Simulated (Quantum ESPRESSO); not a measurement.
Worked example: dielectric-response calculation of Se (P3_121, 3 atoms in the cell) in Quantum ESPRESSO.

Method of the run: LDA (PZ), GBRV 1.5 ultrasoft (LDA) pseudopotentials (plane waves; Quantum ESPRESSO).

```
CELL_PARAMETERS angstrom
      2.19156    -3.79589     0.00000
      2.19156     3.79589     0.00000
      0.00000     0.00000     4.96485
ATOMIC_POSITIONS crystal
  Se 0.00000 0.22500 0.66667
  Se 0.77500 0.77500 0.00000
  Se 0.22500 0.00000 0.33333
```

Reference input (self-consistent single point, DFT, LDA (PZ), plane waves, GBRV 1.5 ultrasoft (LDA) pseudopotentials): ecutwfc = 40 Ry; ecutrho = 200 Ry; occupations = smearing; smearing = fd; degauss = 0.000734986 Ry; potentials = {Se: se_lda_v1.uspp.F.UPF}; K_POINTS = automatic 5 5 3 0 0 0; conv_thr = 1e-10 Ry. This run's input differs from it in these lines:

```diff
@@ -12,7 +12,6 @@
     ntyp = 1
-    ecutwfc = 40
-    ecutrho = 200
-    occupations = 'smearing'
-    smearing = 'fd'
-    degauss = 0.000734986
+    ecutwfc = 52
+    ecutrho = 260
+    occupations = 'fixed'
+    nbnd = 11
 /
```

Step 2 (ph.x):

```fortran
phonons at the zone centre
&inputph
    prefix = 'Se'
    outdir = './work'
    tr2_ph = 1.0d-14
    trans = .false.
    epsil = .true.
    zeu = .true.
/
0.0 0.0 0.0
```

Output, abridged:

Output of step 1:

```
     Self-consistent Calculation

     iteration #  1     ecut=    52.00 Ry     beta= 0.70

     Threshold (ethr) on eigenvalues was too large:
     Diagonalizing with lowered threshold

     total energy              =    -129.55067985 Ry
     estimated scf accuracy    <       0.02714285 Ry

     iteration #  2     ecut=    52.00 Ry     beta= 0.70

     total energy              =    -129.55261648 Ry
     estimated scf accuracy    <       0.00138276 Ry

     iteration #  3     ecut=    52.00 Ry     beta= 0.70

     total energy              =    -129.55307307 Ry
     estimated scf accuracy    <       0.00009831 Ry

   [... 2 blocks of this kind left out ...]

     iteration #  6     ecut=    52.00 Ry     beta= 0.70

     total energy              =    -129.55320875 Ry
     estimated scf accuracy    <          4.1E-09 Ry

     iteration #  7     ecut=    52.00 Ry     beta= 0.70
     End of self-consistent calculation

     highest occupied, lowest unoccupied level (ev):     4.1652    5.5398

!    total energy              =    -129.55320875 Ry
     estimated scf accuracy    <          3.8E-11 Ry

     convergence has been achieved in   7 iterations

     Forces acting on atoms (cartesian axes, Ry/au):

     atom    1 type  1   force =     0.00289309    0.00501098    0.00000000
     atom    2 type  1   force =    -0.00578618    0.00000000    0.00000000
     atom    3 type  1   force =     0.00289309   -0.00501098   -0.00000000

     Total force =     0.010022     Total SCF correction =     0.000006

          total   stress  (Ry/bohr**3)                   (kbar)     P=      -16.32
  -0.00013419  -0.00000000   0.00000000          -19.74       -0.00        0.00
  -0.00000000  -0.00013419   0.00000000           -0.00      -19.74        0.00
   0.00000000   0.00000000  -0.00006440            0.00        0.00       -9.47

   JOB DONE.
```

Output of step 2:

```
     Reading xml data from directory:

     ./work/Se.save/

     G-vector sticks info
     --------------------
     sticks:   dense  smooth     PW     G-vecs:    dense   smooth      PW
     Sum        1237     979    283                39481    28237    4373

     Reading collected, re-writing distributed wavefunctions in ./work/

     Number and degeneracy of irreps per q-point
       N         xq(1)         xq(2)         xq(3)   N irreps
       1   0.000000000   0.000000000   0.000000000       6
        1   1   1   2   2   2

     Calculation of q =    0.0000000   0.0000000   0.0000000

     phonons at the zone centre

     bravais-lattice index     =            0
     lattice parameter (alat)  =       8.2829  a.u.
     unit-cell volume          =     557.4400 (a.u.)^3
     number of atoms/cell      =            3
     number of atomic types    =            1
     kinetic-energy cut-off    =      52.0000  Ry
     charge density cut-off    =     260.0000  Ry
     convergence threshold     =      1.0E-14
     beta                      =       0.7000
     number of iterations used =            4
     Exchange-correlation= PZ
   [... lines left out ...]
     Using radial grid of  877 points,  6 beta functions with:
     Q(r) pseudized with  8 coefficients,  rinner =    1.300   1.300   1.300
                                                       1.300   1.300

     Mode symmetry, D_3 (32)    point group:

     Electric field:
     Dielectric constant
     Born effective charges as d Force / d E

     Atomic displacements:
     There are    6 irreducible representations

     Representation     1      1 modes -  To be done

     Representation     2      1 modes -  To be done

     Representation     3      1 modes -  To be done

     Representation     4      2 modes -  To be done

     Representation     5      2 modes -  To be done

     Representation     6      2 modes -  To be done
     Electric Fields Calculation

      iter #   1   av.it.:   7.6
      thresh= 1.000E-02 alpha_mix =  0.700 |ddv_scf|^2 =  1.063E-06

      iter #   2   av.it.:  17.5
      thresh= 1.031E-04 alpha_mix =  0.700 |ddv_scf|^2 =  2.499E-06

   [... 5 blocks of this kind left out ...]

      iter #   8   av.it.:  16.9
      thresh= 1.195E-08 alpha_mix =  0.700 |ddv_scf|^2 =  1.149E-15

     End of electric fields calculation
          Dielectric constant in cartesian axis

          (       9.291663134       0.000000000       0.000000000 )
          (       0.000000000       9.291663134      -0.000000000 )
          (       0.000000000      -0.000000000      14.525584356 )

          Effective charges (d Force / dE) in cartesian axis without acoustic sum rule applied (asr)

           atom    1  Se    Mean Z*:        0.01063
      Ex  (       -0.39833        0.69722       -0.42135 )
      Ey  (        0.69722        0.40674        0.24327 )
      Ez  (       -0.70098        0.40471        0.02348 )
           atom    2  Se    Mean Z*:        0.01063
      Ex  (        0.80928        0.00000       -0.00000 )
      Ey  (        0.00000       -0.80087       -0.48654 )
      Ez  (        0.00000       -0.80942        0.02348 )
           atom    3  Se    Mean Z*:        0.01063
      Ex  (       -0.39833       -0.69722        0.42135 )
      Ey  (       -0.69722        0.40674        0.24327 )
      Ez  (        0.70098        0.40471        0.02348 )

          Effective charges Sum: Mean:        0.03189
              0.01262        0.00000        0.00000
              0.00000        0.01262        0.00000
             -0.00000       -0.00000        0.07043

          Effective charges (d Force / dE) in cartesian axis with asr applied:
           atom    1  Se    Mean Z*:       -0.00000
      E*x (       -0.40254        0.69722       -0.42135 )
      E*y (        0.69722        0.40254        0.24327 )
      E*z (       -0.70098        0.40471        0.00000 )
           atom    2  Se    Mean Z*:        0.00000
      E*x (        0.80508        0.00000       -0.00000 )
      E*y (        0.00000       -0.80508       -0.48654 )
      E*z (        0.00000       -0.80942        0.00000 )
           atom    3  Se    Mean Z*:       -0.00000
      E*x (       -0.40254       -0.69722        0.42135 )
      E*y (       -0.69722        0.40254        0.24327 )
      E*z (        0.70098        0.40471        0.00000 )
   JOB DONE.
```

The run converged in 7 iterations. 

Summary of the result:
```
Item                                                                                                         Result
----------------------------------------------------------------------------------------  -------------------------
Free energy E − TS                                                                                    -1762.6612 eV
Top of the valence band (on the code's own zero)                                                            4.17 eV
Gap on the k-point mesh                                                                                     1.37 eV
Pressure                                                                                                  -1.63 GPa
Largest force (vector length)                                                                            0.149 eV/Å
ε∞ at this k-point mesh, which may be far from converged in small-gap cells (xx, yy, zz)           9.29, 9.29, 14.5
Born charges at this mesh (mean of the diagonal, e)                                       Se 0.00, Se 0.00, Se 0.00
```

The starting cell has typed, rounded lattice constants, without a prior relaxation at this level. Its lattice was rescaled by up to half a per cent.
